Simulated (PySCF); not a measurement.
Gas-phase reaction: C4H8 (cis-2-butene) = C4H8 (trans-2-butene)

Energies from PySCF, thermal terms from the rigid-rotor harmonic-oscillator model, ideal gas at 1 bar. 'Table' is the NASA 1993 thermochemical table (part measured, part estimated). S°(298 K) at PBE0/def2-TZVP differs from the NASA 1993 table for C4H8 (cis-2-butene) (-6 J/mol/K); whether the harmonic model or the table's entry is off was not settled. † marks an energy on the PBE0/def2-TZVP geometry and frequencies; other levels use their own. CCSD(T) freezes the core. 6-31G* has spherical d functions here. All species are closed-shell singlets. CCSD(T) isn't extrapolated to the basis-set limit. The harmonic model lacks anharmonicity and excited electronic states, which grow with temperature; levels with a mode under 35 cm⁻¹ are left out. Internal rotation in C4H8 (cis-2-butene), C4H8 (trans-2-butene) is treated as a harmonic vibration of one conformer, which makes the entropy rough. The table's entry may be an old estimate for C4H8 (cis-2-butene), C4H8 (trans-2-butene) (not checked at source).

| level | ΔH°(298 K), kJ | minus table | ΔG°(2000 K), kJ |
|---|---|---|---|
| table | -3.6 | - | -2.0 |
| CCSD(T)/def2-SVP† | -6.6 | -3.0 | 0.5 |
| HF/6-31G* | -7.3 | -3.7 | 0.7 |
| M06-2X/def2-TZVP† | -5.2 | -1.6 | 2.0 |
| PBE/def2-SVP | -4.5 | -0.9 | -0.0 |
| PBE/def2-TZVP† | -5.2 | -1.6 | 2.0 |
| LDA/def2-TZVP† | -3.8 | -0.2 | 3.4 |
| ωB97X-V/def2-TZVP† | -5.2 | -1.6 | 2.0 |
